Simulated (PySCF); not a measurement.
Delta-SCF ions had no search for a lower state. Excitations are Tamm–Dancoff values on a coarser integration grid. The basis has no diffuse functions, so Rydberg states are missing or too high.

Cartesian coordinates (Å):
SMILES: C(/N)=C\C(B)=C
```xyz
14

B     -1.5160    -1.2835     0.0482
C     -1.0145     0.1619     0.2395
C     -1.9796     1.0926     0.4231
C      0.3888     0.5425     0.2423
C      1.4107    -0.3077     0.0566
N      2.7359     0.0352    -0.0216
H     -2.6956    -1.4851     0.0545
H     -0.7841    -2.2203    -0.1031
H     -3.0262     0.8145     0.4232
H     -1.7501     2.1454     0.5770
H      0.6155     1.5978     0.3969
H      1.2139    -1.3628    -0.1011
H      2.9939     0.9500     0.3100
H      3.4075    -0.6805     0.1928
```
Charge 0, spin multiplicity 1.

**Question.** What LUMO, T1 excitation (TDA), vertical ionisation energy (Delta-SCF), S1–T1 gap (TDA) and HOMO–LUMO gap does PBE-D3(BJ)/def2-TZVP // PBE0-D4/def2-TZVP (PySCF) give?

**Answer.** 
| Item | Value |
|---|---|
| LUMO | -2.58 eV |
| T1 excitation (TDA) | 1.86 eV |
| vertical ionisation energy (Delta-SCF) | 7.53 eV |
| S1–T1 gap (TDA) | 0.83 eV |
| HOMO–LUMO gap | 2.15 eV |
